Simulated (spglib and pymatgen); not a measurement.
**CaCu in Pnma**

Space group Pnma (No. 62); a = 39.1075 Å, b = 4.1962 Å, c = 5.7573 Å, α = β = γ = 90.00°

```csv
atom,site,symmetry,x,y,z
Ca,4c,.m.,0.0357,0.7500,0.1229
Ca,4c,.m.,0.2642,0.2500,0.1274
Ca,4c,.m.,0.1359,0.7500,0.3734
Ca,4c,.m.,0.1638,0.2500,0.8767
Ca,4c,.m.,0.0640,0.2500,0.6220
Cu,4c,.m.,0.0943,0.2500,0.1001
Cu,4c,.m.,0.2055,0.7500,0.1495
Cu,4c,.m.,0.1944,0.2500,0.3509
Cu,4c,.m.,0.3947,0.2500,0.3984
Cu,4c,.m.,0.4941,0.2500,0.0997
```

### Question
Expand the sites to the full conventional cell.

### Answer
40 atoms, in fractional coordinates:

```json
[
 {"atom": "Ca", "x": "0.0357", "y": "0.7500", "z": "0.1229"},
 {"atom": "Ca", "x": "0.4643", "y": "0.2500", "z": "0.6229"},
 {"atom": "Ca", "x": "0.5357", "y": "0.7500", "z": "0.3771"},
 {"atom": "Ca", "x": "0.9643", "y": "0.2500", "z": "0.8771"},
 {"atom": "Ca", "x": "0.2358", "y": "0.7500", "z": "0.6274"},
 {"atom": "Ca", "x": "0.2642", "y": "0.2500", "z": "0.1274"},
 {"atom": "Ca", "x": "0.7358", "y": "0.7500", "z": "0.8726"},
 {"atom": "Ca", "x": "0.7642", "y": "0.2500", "z": "0.3726"},
 {"atom": "Ca", "x": "0.1359", "y": "0.7500", "z": "0.3734"},
 {"atom": "Ca", "x": "0.3641", "y": "0.2500", "z": "0.8734"},
 {"atom": "Ca", "x": "0.6359", "y": "0.7500", "z": "0.1266"},
 {"atom": "Ca", "x": "0.8641", "y": "0.2500", "z": "0.6266"},
 {"atom": "Ca", "x": "0.1638", "y": "0.2500", "z": "0.8767"},
 {"atom": "Ca", "x": "0.3362", "y": "0.7500", "z": "0.3767"},
 {"atom": "Ca", "x": "0.6638", "y": "0.2500", "z": "0.6233"},
 {"atom": "Ca", "x": "0.8362", "y": "0.7500", "z": "0.1233"},
 {"atom": "Ca", "x": "0.0640", "y": "0.2500", "z": "0.6220"},
 {"atom": "Ca", "x": "0.4360", "y": "0.7500", "z": "0.1220"},
 {"atom": "Ca", "x": "0.5640", "y": "0.2500", "z": "0.8780"},
 {"atom": "Ca", "x": "0.9360", "y": "0.7500", "z": "0.3780"},
 {"atom": "Cu", "x": "0.0943", "y": "0.2500", "z": "0.1001"},
 {"atom": "Cu", "x": "0.4057", "y": "0.7500", "z": "0.6001"},
 {"atom": "Cu", "x": "0.5943", "y": "0.2500", "z": "0.3999"},
 {"atom": "Cu", "x": "0.9057", "y": "0.7500", "z": "0.8999"},
 {"atom": "Cu", "x": "0.2055", "y": "0.7500", "z": "0.1495"},
 {"atom": "Cu", "x": "0.2945", "y": "0.2500", "z": "0.6495"},
 {"atom": "Cu", "x": "0.7055", "y": "0.7500", "z": "0.3505"},
 {"atom": "Cu", "x": "0.7945", "y": "0.2500", "z": "0.8505"},
 {"atom": "Cu", "x": "0.1944", "y": "0.2500", "z": "0.3509"},
 {"atom": "Cu", "x": "0.3056", "y": "0.7500", "z": "0.8509"},
 {"atom": "Cu", "x": "0.6944", "y": "0.2500", "z": "0.1491"},
 {"atom": "Cu", "x": "0.8056", "y": "0.7500", "z": "0.6491"},
 {"atom": "Cu", "x": "0.1053", "y": "0.7500", "z": "0.8984"},
 {"atom": "Cu", "x": "0.3947", "y": "0.2500", "z": "0.3984"},
 {"atom": "Cu", "x": "0.6053", "y": "0.7500", "z": "0.6016"},
 {"atom": "Cu", "x": "0.8947", "y": "0.2500", "z": "0.1016"},
 {"atom": "Cu", "x": "0.0059", "y": "0.7500", "z": "0.5997"},
 {"atom": "Cu", "x": "0.4941", "y": "0.2500", "z": "0.0997"},
 {"atom": "Cu", "x": "0.5059", "y": "0.7500", "z": "0.9003"},
 {"atom": "Cu", "x": "0.9941", "y": "0.2500", "z": "0.4003"}
]
```

The structure is the DFT-relaxed one (GGA, GGA+U or r2SCAN) of Materials Project entry mp-585949. Worked out with spglib and pymatgen to 0.01 Å.
